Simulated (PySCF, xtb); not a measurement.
ReO3Cl, SMILES [O]=[Re](=[O])(=[O])[Cl], multiplicity 1.

xtb with GFN2-xTB at its own geometry gives an orbital gap of 3.52 eV and a dipole moment of 3.76 D.

The structure is a stationary point at B3LYP-D3(BJ)/def2-SVP. The multiplicity is an assumed one; no other spin state was optimised. The isomer is the one that the SMILES or the coordinates give; other isomers of the formula were not compared. The def2 effective core potentials stand for the cores of Re; spin–orbit coupling is left out.

Problem. What does PBE/def2-TZVP run with PySCF give? (Estimate from the structure and the level; the computed values follow.)

Solution. gap 4.28 eV (levels -8.47 and -4.19 eV), dipole 1.63 D.
